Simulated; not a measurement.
A thermal frame of Be (hcp), cell Be180, with the crystal as the starting point [in the run: it stayed crystalline; mean temperature 296 K (target 300 K); density 1.86 g/cm³], from MD with PBE at 300 K. Level of theory: PBE (plane waves, PAW).

```json
{
 "plane_wave_cutoff": "420 eV",
 "k-points": "one point, (1/4, 1/4, 1/4)",
 "Fermi-Dirac width": "0.086 eV",
 "spin": "not polarised; no spin-orbit coupling"
}
```

A check of the k-sampling: on the last frame of the same run a denser mesh moved the PBE forces by 0.016 eV/Å rms, the static pressure by -0.01 GPa and the free energy by 3 meV/atom.

```
CELL_PARAMETERS angstrom
     11.34846     0.00000     0.00000
      0.00000    11.83180     0.00000
      0.00000     0.00000    10.76465
ATOMIC_POSITIONS crystal
  Be 0.10367 0.05665 0.24564
  Be 0.01232 0.10789 0.08555
  Be 0.00501 0.20990 0.25179
  Be 0.09484 0.28557 0.08559
  Be 0.09554 0.06726 0.58359
  Be 0.99330 0.11252 0.41756
  Be 0.00108 0.23299 0.57933
  Be 0.10245 0.27713 0.40949
  Be 0.09644 0.05141 0.91709
  Be 0.99385 0.11834 0.74181
  Be 0.00173 0.21581 0.91944
  Be 0.09958 0.27901 0.74576
  Be 0.10479 0.39041 0.25261
  Be 0.99459 0.44487 0.08496
  Be 0.99711 0.55301 0.24130
  Be 0.10336 0.60668 0.07969
  Be 0.09968 0.39398 0.58542
  Be 0.00112 0.44199 0.41830
  Be 0.00595 0.55365 0.59004
  Be 0.09510 0.61750 0.41057
  Be 0.09952 0.39376 0.92365
  Be 0.99778 0.44824 0.75970
  Be 0.00535 0.55615 0.91299
  Be 0.11234 0.61520 0.74847
  Be 0.10258 0.72602 0.24576
  Be 0.99638 0.78274 0.08292
  Be 0.00301 0.88701 0.24970
  Be 0.10672 0.93568 0.09198
  Be 0.10214 0.71880 0.57326
  Be 0.99906 0.77632 0.41865
  Be 0.99695 0.88475 0.58894
  Be 0.09592 0.94579 0.41515
  Be 0.09827 0.72511 0.91259
  Be 0.00438 0.77786 0.75183
  Be 0.99297 0.89949 0.91527
  Be 0.09925 0.95293 0.74390
  Be 0.30903 0.05285 0.24924
  Be 0.20394 0.10637 0.08142
  Be 0.20484 0.22243 0.23715
  Be 0.30356 0.27418 0.08206
  Be 0.30076 0.06100 0.59132
  Be 0.20405 0.11912 0.41371
  Be 0.19559 0.22422 0.58518
  Be 0.29999 0.27336 0.40731
  Be 0.29615 0.05789 0.91968
  Be 0.20690 0.11108 0.75506
  Be 0.19454 0.21985 0.91935
  Be 0.29342 0.27546 0.74736
  Be 0.30852 0.39094 0.25418
  Be 0.20159 0.44748 0.08464
  Be 0.20365 0.55843 0.25003
  Be 0.30205 0.61799 0.08300
  Be 0.30460 0.38615 0.58125
  Be 0.20738 0.44943 0.41894
  Be 0.21405 0.54693 0.58582
  Be 0.29544 0.61795 0.40868
  Be 0.29615 0.38366 0.91015
  Be 0.19767 0.44832 0.75445
  Be 0.20444 0.56386 0.92044
  Be 0.30722 0.61914 0.75301
  Be 0.30609 0.71900 0.24497
  Be 0.20041 0.77805 0.08608
  Be 0.21442 0.88886 0.24576
  Be 0.31142 0.93722 0.08829
  Be 0.29238 0.71661 0.57760
  Be 0.20033 0.78016 0.41159
  Be 0.19611 0.88984 0.57852
  Be 0.30250 0.94511 0.42080
  Be 0.30083 0.72597 0.91404
  Be 0.20752 0.78304 0.73922
  Be 0.21768 0.88760 0.91016
  Be 0.31476 0.94707 0.75305
  Be 0.50072 0.06217 0.25422
  Be 0.40221 0.10799 0.07021
  Be 0.39930 0.23628 0.25211
  Be 0.51028 0.27971 0.07885
  Be 0.49947 0.05664 0.58491
  Be 0.40847 0.10603 0.41706
  Be 0.40155 0.22352 0.58778
  Be 0.49441 0.28086 0.41558
  Be 0.49952 0.05558 0.91817
  Be 0.40108 0.11576 0.74422
  Be 0.39518 0.21153 0.92220
  Be 0.49472 0.28518 0.75750
  Be 0.50352 0.38391 0.24602
  Be 0.39972 0.45424 0.07999
  Be 0.39199 0.55830 0.24874
  Be 0.51053 0.60910 0.08698
  Be 0.49914 0.38832 0.58768
  Be 0.40365 0.44622 0.41542
  Be 0.40326 0.55625 0.57432
  Be 0.50259 0.61280 0.41123
  Be 0.49759 0.39429 0.91225
  Be 0.39984 0.45781 0.74800
  Be 0.40523 0.56774 0.91103
  Be 0.50132 0.60589 0.75083
  Be 0.51015 0.72397 0.25996
  Be 0.39897 0.77286 0.08511
  Be 0.40308 0.88568 0.25328
  Be 0.50041 0.94390 0.08965
  Be 0.50883 0.72169 0.59375
  Be 0.40318 0.78164 0.41818
  Be 0.40815 0.88689 0.58474
  Be 0.50899 0.94310 0.42347
  Be 0.51007 0.72500 0.92396
  Be 0.40071 0.77849 0.74763
  Be 0.40458 0.88457 0.93502
  Be 0.50815 0.93851 0.75265
  Be 0.69865 0.05656 0.24820
  Be 0.60169 0.11191 0.08180
  Be 0.59859 0.22522 0.23982
  Be 0.69444 0.28646 0.08705
  Be 0.70239 0.05979 0.59050
  Be 0.60500 0.12060 0.41445
  Be 0.59615 0.22967 0.58149
  Be 0.70914 0.27742 0.41502
  Be 0.68770 0.05763 0.91534
  Be 0.59160 0.11393 0.75002
  Be 0.59730 0.22572 0.90801
  Be 0.69825 0.27882 0.74995
  Be 0.70147 0.38417 0.25608
  Be 0.59836 0.44854 0.07462
  Be 0.60282 0.55308 0.25482
  Be 0.70093 0.61403 0.08702
  Be 0.70270 0.39053 0.58849
  Be 0.59550 0.44738 0.42000
  Be 0.60118 0.55126 0.57925
  Be 0.69843 0.61373 0.41565
  Be 0.68838 0.40167 0.91633
  Be 0.59965 0.45309 0.75208
  Be 0.60546 0.56615 0.92008
  Be 0.70509 0.62562 0.76674
  Be 0.70847 0.71277 0.25867
  Be 0.59258 0.77518 0.09373
  Be 0.61631 0.87997 0.25873
  Be 0.69241 0.95117 0.08972
  Be 0.69970 0.72541 0.58681
  Be 0.60102 0.77856 0.43306
  Be 0.60353 0.90013 0.58405
  Be 0.70559 0.94111 0.42516
  Be 0.70043 0.72670 0.93366
  Be 0.60816 0.77596 0.75098
  Be 0.60338 0.89416 0.92490
  Be 0.70835 0.95322 0.75176
  Be 0.90842 0.05495 0.25489
  Be 0.80281 0.11947 0.08730
  Be 0.80433 0.22241 0.24801
  Be 0.89995 0.28443 0.08439
  Be 0.89315 0.05962 0.56018
  Be 0.80264 0.11785 0.41946
  Be 0.80179 0.22339 0.58863
  Be 0.90907 0.27720 0.41533
  Be 0.88792 0.06621 0.90911
  Be 0.79050 0.10959 0.75308
  Be 0.79179 0.22893 0.92225
  Be 0.89996 0.28930 0.76141
  Be 0.89179 0.38932 0.25955
  Be 0.78961 0.44839 0.07680
  Be 0.79705 0.55437 0.25350
  Be 0.90556 0.61951 0.08215
  Be 0.89865 0.38986 0.58206
  Be 0.79853 0.44317 0.41478
  Be 0.80698 0.55250 0.58167
  Be 0.90026 0.61496 0.41956
  Be 0.90411 0.39056 0.91469
  Be 0.79296 0.44500 0.75907
  Be 0.80907 0.55912 0.92598
  Be 0.90062 0.60845 0.75559
  Be 0.90063 0.72685 0.24856
  Be 0.80346 0.78354 0.08435
  Be 0.80449 0.88609 0.25318
  Be 0.89988 0.94380 0.07617
  Be 0.89843 0.72402 0.58253
  Be 0.79698 0.78493 0.42279
  Be 0.80952 0.88311 0.59195
  Be 0.90221 0.94116 0.41150
  Be 0.90060 0.72101 0.91423
  Be 0.81799 0.78490 0.75440
  Be 0.80340 0.89773 0.92083
  Be 0.89990 0.95455 0.74379
```

Problem. Give the forces on all atoms (eV/Å), the static pressure (no kinetic part).

Solution. 
| atom | Fx Fy Fz |
|---|---|
| Be1 | 0.294 -0.420 0.608 |
| Be2 | -0.894 0.093 -0.318 |
| Be3 | -0.202 1.225 -0.418 |
| Be4 | 0.464 -0.584 -0.180 |
| Be5 | 0.270 -0.702 -0.238 |
| Be6 | 1.152 0.085 -0.347 |
| Be7 | -0.138 -0.465 0.329 |
| Be8 | 0.252 0.138 0.413 |
| Be9 | 0.356 0.299 -0.114 |
| Be10 | 0.044 -0.098 0.425 |
| Be11 | -0.288 0.682 -0.097 |
| Be12 | -0.110 0.100 0.632 |
| Be13 | -0.338 0.032 -0.109 |
| Be14 | 0.113 0.299 -0.025 |
| Be15 | 0.231 0.351 0.939 |
| Be16 | -0.239 0.495 0.247 |
| Be17 | 0.291 -0.250 -0.014 |
| Be18 | 0.091 0.487 -0.119 |
| Be19 | -0.227 0.259 -0.529 |
| Be20 | 0.417 -0.777 0.086 |
| Be21 | 0.076 -0.253 -0.496 |
| Be22 | 0.292 -0.176 -0.851 |
| Be23 | -0.008 0.303 0.475 |
| Be24 | -0.587 -0.076 -0.034 |
| Be25 | -0.278 -0.203 0.080 |
| Be26 | 0.408 -0.235 -0.197 |
| Be27 | -0.074 0.209 0.077 |
| Be28 | -0.215 0.630 -1.028 |
| Be29 | -0.128 0.295 0.788 |
| Be30 | 0.102 0.392 -0.270 |
| Be31 | 0.441 0.557 -0.635 |
| Be32 | 0.470 0.102 0.119 |
| Be33 | 0.449 0.211 0.324 |
| Be34 | 0.187 0.025 -0.273 |
| Be35 | 0.651 -0.781 -0.140 |
| Be36 | 0.298 -0.429 0.438 |
| Be37 | -0.326 0.311 -0.012 |
| Be38 | -0.015 0.071 0.238 |
| Be39 | -0.217 0.045 0.786 |
| Be40 | -0.044 0.662 -0.258 |
| Be41 | -0.180 -0.340 -0.870 |
| Be42 | -0.225 -0.790 0.147 |
| Be43 | 0.409 0.169 -0.433 |
| Be44 | -0.116 0.560 0.969 |
| Be45 | 0.452 -0.711 -0.282 |
| Be46 | -0.773 0.069 -0.327 |
| Be47 | 0.196 0.149 -0.132 |
| Be48 | 0.450 0.256 0.275 |
| Be49 | -0.734 0.032 -0.647 |
| Be50 | 0.191 -0.131 0.041 |
| Be51 | -0.526 -0.080 -0.112 |
| Be52 | -0.088 -0.571 -0.219 |
| Be53 | -0.258 0.048 0.038 |
| Be54 | -0.418 -0.359 -0.302 |
| Be55 | -0.786 0.709 -0.110 |
| Be56 | 0.387 -0.388 0.712 |
| Be57 | 0.428 0.423 0.606 |
| Be58 | 0.186 -0.156 -0.038 |
| Be59 | 0.085 -0.527 -0.364 |
| Be60 | -0.319 -0.462 -0.584 |
| Be61 | -0.336 0.557 0.489 |
| Be62 | 0.281 -0.197 -0.670 |
| Be63 | -0.832 0.005 0.619 |
| Be64 | -0.769 0.693 -0.204 |
| Be65 | 0.795 0.472 0.140 |
| Be66 | 0.014 0.103 0.024 |
| Be67 | 0.307 0.172 0.164 |
| Be68 | -0.027 0.187 -0.127 |
| Be69 | 0.102 -0.066 0.180 |
| Be70 | -0.526 -0.129 0.600 |
| Be71 | -1.335 0.236 0.437 |
| Be72 | -0.563 0.013 -0.198 |
| Be73 | 0.362 -0.412 -0.503 |
| Be74 | -0.004 0.088 1.771 |
| Be75 | 0.410 -1.505 -0.587 |
| Be76 | -1.312 0.015 -0.099 |
| Be77 | 0.194 0.049 -0.006 |
| Be78 | -0.603 0.691 0.059 |
| Be79 | -0.179 0.086 -0.497 |
| Be80 | 0.581 -0.111 0.160 |
| Be81 | -0.171 -0.260 -0.380 |
| Be82 | 0.002 -0.323 0.796 |
| Be83 | 0.207 1.210 -0.903 |
| Be84 | -0.097 -0.235 -0.603 |
| Be85 | 0.017 0.947 0.168 |
| Be86 | 0.043 -0.688 -0.049 |
| Be87 | 1.036 -0.188 -0.007 |
| Be88 | -0.929 0.400 -0.039 |
| Be89 | 0.128 0.244 -0.330 |
| Be90 | -0.134 -0.149 -0.091 |
| Be91 | 0.028 0.196 0.427 |
| Be92 | -0.250 0.057 0.673 |
| Be93 | -0.211 0.074 0.423 |
| Be94 | -0.331 -0.992 0.085 |
| Be95 | -0.242 -0.517 0.784 |
| Be96 | 0.388 1.049 -0.221 |
| Be97 | -0.502 -0.138 -0.391 |
| Be98 | 0.433 0.126 0.215 |
| Be99 | 0.464 0.203 0.232 |
| Be100 | 0.341 0.120 0.268 |
| Be101 | -0.585 -0.092 -0.592 |
| Be102 | -0.115 -0.477 0.149 |
| Be103 | -0.481 0.211 0.092 |
| Be104 | -0.281 0.376 -0.644 |
| Be105 | -0.567 0.088 -0.456 |
| Be106 | 0.383 0.063 0.387 |
| Be107 | 0.343 0.370 -1.625 |
| Be108 | -0.257 0.377 0.186 |
| Be109 | 0.298 0.016 0.511 |
| Be110 | -0.158 0.389 0.012 |
| Be111 | 0.231 -0.316 1.000 |
| Be112 | 0.669 -0.373 -0.591 |
| Be113 | -0.236 0.157 -0.687 |
| Be114 | -0.143 -0.615 0.224 |
| Be115 | 0.359 -0.334 0.081 |
| Be116 | -0.576 0.226 0.271 |
| Be117 | 0.922 0.215 0.310 |
| Be118 | 0.523 0.018 -0.179 |
| Be119 | 0.022 -0.164 0.751 |
| Be120 | -0.132 0.283 0.183 |
| Be121 | -0.334 0.674 -0.434 |
| Be122 | -0.071 0.010 0.908 |
| Be123 | -0.142 -0.038 -0.450 |
| Be124 | 0.258 -0.133 0.207 |
| Be125 | -0.198 -0.004 -0.406 |
| Be126 | 0.458 -0.599 -0.309 |
| Be127 | 0.103 0.604 0.531 |
| Be128 | 0.295 -0.277 0.845 |
| Be129 | 0.823 -1.034 0.003 |
| Be130 | 0.036 -0.430 -0.096 |
| Be131 | -0.321 -0.460 -0.197 |
| Be132 | 0.157 -0.868 -0.976 |
| Be133 | -0.477 0.969 -0.502 |
| Be134 | 0.966 0.521 -0.136 |
| Be135 | -0.907 0.509 -0.155 |
| Be136 | 0.831 -0.452 -0.257 |
| Be137 | 0.680 -0.289 0.315 |
| Be138 | 0.058 0.075 -0.918 |
| Be139 | 0.277 -0.870 0.687 |
| Be140 | 0.103 0.803 -0.304 |
| Be141 | 0.357 0.340 -0.921 |
| Be142 | -0.109 0.798 0.610 |
| Be143 | -0.081 -0.592 -0.346 |
| Be144 | -0.677 -0.922 0.108 |
| Be145 | -0.637 -0.238 -0.909 |
| Be146 | -0.059 -0.565 -0.311 |
| Be147 | -0.224 0.018 0.403 |
| Be148 | -0.133 -0.361 0.148 |
| Be149 | 0.603 -0.586 2.453 |
| Be150 | -0.596 -0.247 -0.857 |
| Be151 | -0.004 0.156 -0.164 |
| Be152 | -0.632 0.089 0.047 |
| Be153 | 0.797 -0.630 0.652 |
| Be154 | 0.542 1.004 -0.211 |
| Be155 | 0.304 -0.045 -0.288 |
| Be156 | -0.093 -1.084 -0.939 |
| Be157 | 0.802 -0.007 -0.990 |
| Be158 | 0.862 -0.237 0.748 |
| Be159 | 0.384 -0.034 -0.255 |
| Be160 | -0.231 -0.467 0.206 |
| Be161 | 0.118 0.178 0.392 |
| Be162 | 0.056 0.284 0.569 |
| Be163 | -0.504 0.270 0.455 |
| Be164 | -0.030 -0.350 -0.367 |
| Be165 | -0.428 0.229 0.844 |
| Be166 | 0.591 0.454 -0.520 |
| Be167 | -0.565 0.067 -0.635 |
| Be168 | 0.208 0.420 -0.467 |
| Be169 | 0.174 -0.435 0.285 |
| Be170 | -0.327 -0.190 0.274 |
| Be171 | -0.108 0.494 -0.254 |
| Be172 | 0.199 0.751 0.880 |
| Be173 | 0.359 -0.620 0.316 |
| Be174 | 0.367 -0.724 -0.265 |
| Be175 | -0.849 0.806 -0.705 |
| Be176 | -0.059 0.121 0.422 |
| Be177 | 0.208 0.422 0.378 |
| Be178 | -1.182 -0.205 0.013 |
| Be179 | -0.575 -0.307 -0.317 |
| Be180 | 0.192 -0.083 0.304 |
* **static pressure (no kinetic part)**: -0.49 GPa
